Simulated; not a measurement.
Input (CCSD(T)/aug-cc-pVDZ):

Input for the program:
```yaml
crystal:
  periodic: [false, false, false]
  atoms:
    - {symbol: C, position_ang: [-0.05708268, 0.68111104, 0.00948209]}
    - {symbol: C, position_ang: [-0.04523983, -0.83840280, -0.01842445]}
    - {symbol: O, position_ang: [0.96314195, 1.39992048, 0.08265507]}
    - {symbol: H, position_ang: [-1.01167625, 1.20910978, -0.03638771]}
    - {symbol: O, position_ang: [-1.10523306, -1.38123355, -0.09061027]}
    - {symbol: H, position_ang: [0.93367193, -1.34600616, 0.02925089]}
    - {symbol: H, position_ang: [1.82866830, 0.93115153, 0.12443260]}
basis:
  gaussian:
    orbitals: aug-cc-pVDZ
total_charge: 1
magnetization: {spin_polarized: false}
correlation: {method: ccsd_t, electrons: outside_noble_gas}
output: {forces: true}
```

Output:

```
Functional definition: HF
integrals: 0.22 GiB planned
1167 factors; integrals over basis functions are off by at most 6.9e-4 eV
mean field: 0.37 GiB planned
mean field evaluation 1: about -6168.8119 eV, gradient 5.3e1 eV
mean field evaluation 2: about -6168.8144 eV, gradient 5.3e1 eV
mean field evaluation 4: about -6174.2623 eV, gradient 4.8e0 eV
mean field evaluation 8: about -6174.3597 eV, gradient 4.7e-1 eV
mean field evaluation 16: about -6174.2599 eV, gradient 4.8e0 eV
mean field -6174.36105298 eV, -226.9035835647 hartree, gradient 1.8e-6 eV, S^2 0.000000; 0 other end points of the search recorded, 0 dependent functions left out; unrestricted orbitals would lower it
4 core orbitals not correlated
reference -6174.36105298 eV, -226.9035835647 hartree; 11, 11 occupied and 104, 104 virtual orbitals, 1167 factors
densities: 1.21 GiB planned
second order -17.23263272 eV of doubles, -0.00000000 eV of singles
coupled cluster: 0.75 GiB planned
cycle   1  -17.20114499 eV  change    3.1e-2 eV  update   1.2e-1
cycle   2  -17.72150064 eV  change   -5.2e-1 eV  update   3.7e-2
cycle   3  -17.88526137 eV  change   -1.6e-1 eV  update   2.2e-2
cycle   4  -17.87394867 eV  change    1.1e-2 eV  update   6.1e-3
cycle   5  -17.87137465 eV  change    2.6e-3 eV  update   2.6e-3
cycle   6  -17.87303138 eV  change   -1.7e-3 eV  update   1.0e-3
cycle   7  -17.87246944 eV  change    5.6e-4 eV  update   3.4e-4
cycle   8  -17.87229516 eV  change    1.7e-4 eV  update   1.3e-4
cycle   9  -17.87231338 eV  change   -1.8e-5 eV  update   4.8e-5
cycle  10  -17.87231944 eV  change   -6.1e-6 eV  update   1.6e-5
cycle  11  -17.87231500 eV  change    4.4e-6 eV  update   7.0e-6
cycle  12  -17.87232359 eV  change   -8.6e-6 eV  update   2.8e-6
coupled cluster: 0.76 GiB planned
perturbative correction -0.66714443 eV, -0.0245171055 hartree
the calculation of the forces begins
Total energy: -6192.90052099 eV, -227.5848964477 hartree
Atom 0 at    -0.057083     0.681111     0.009482 Å, force    -0.526185    -0.519013    -0.040530 eV/Å
Atom 1 at    -0.045240    -0.838403    -0.018424 Å, force     1.382182     0.575547     0.091637 eV/Å
Atom 2 at     0.963142     1.399920     0.082655 Å, force     0.858901     0.917273     0.067477 eV/Å
Atom 3 at    -1.011676     1.209110    -0.036388 Å, force    -0.342002     0.226067    -0.015739 eV/Å
Atom 4 at    -1.105233    -1.381234    -0.090610 Å, force    -1.737801    -0.899079    -0.118517 eV/Å
Atom 5 at     0.933672    -1.346006     0.029251 Å, force     0.339669    -0.152275     0.016992 eV/Å
Atom 6 at     1.828668     0.931152     0.124433 Å, force     0.025235    -0.148519    -0.001320 eV/Å
Dipole moment:     0.723399     0.500763     0.051716 e Å
```

It need not be the lowest isomer of its formula.
